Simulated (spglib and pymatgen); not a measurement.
**In$_{2}$(Ni$_{7}$P$_{2}$)$_{3}$: a form to analyse**

Input:

```
CELL_PARAMETERS angstrom
      0.00000     5.49866     5.49866
      5.49866     0.00000     5.49866
      5.49866     5.49866     0.00000
ATOMIC_POSITIONS crystal
  In 0.75000 0.75000 0.75000
  In 0.25000 0.25000 0.25000
  Ni 0.38487 0.84539 0.38487
  Ni 0.61513 0.15461 0.61513
  Ni 0.61513 0.61513 0.61513
  Ni 0.38487 0.38487 0.38487
  Ni 0.84539 0.38487 0.38487
  Ni 0.15461 0.61513 0.61513
  Ni 0.61513 0.61513 0.15461
  Ni 0.38487 0.38487 0.84539
  Ni 0.34820 0.00000 0.65180
  Ni 0.65180 0.00000 0.34820
  Ni 0.00000 0.34820 0.65180
  Ni 0.00000 0.65180 0.34820
  Ni 0.00000 0.34820 0.00000
  Ni 0.00000 0.65180 0.00000
  Ni 0.34820 0.00000 0.00000
  Ni 0.65180 0.00000 0.00000
  Ni 0.65180 0.34820 0.00000
  Ni 0.34820 0.65180 0.00000
  Ni 0.00000 0.00000 0.34820
  Ni 0.00000 0.00000 0.65180
  Ni 0.00000 0.00000 0.00000
  P  0.26187 0.26187 0.73813
  P  0.73813 0.73813 0.26187
  P  0.73813 0.26187 0.26187
  P  0.26187 0.73813 0.73813
  P  0.26187 0.73813 0.26187
  P  0.73813 0.26187 0.73813
```

Question: Find the space group, the conventional cell and the occupied Wyckoff positions.

Answer: Cubic, point group m-3m, Pearson symbol cF116; the primitive cell holds 29 atoms. Sites, in one of the equivalent choices of origin:

Space group Fm-3m (No. 225); a = 10.997 Å, b = 10.997 Å, c = 10.997 Å, α = 90.00°, β = 90.00°, γ = 90.00°

```tsv
atom	site	symmetry	x	y	z
In	8c	-43m	0.2500	0.2500	0.2500
Ni	32f	.3m	0.3849	0.3849	0.3849
Ni	48h	m.m2	0.0000	0.1741	0.1741
Ni	4a	m-3m	0.0000	0.0000	0.0000
P	24e	4m.m	0.0000	0.0000	0.2619
```

Coordinates from mp-21683 of the Materials Project (computed, not measured). Analysis: spglib and pymatgen, 0.01 Å.
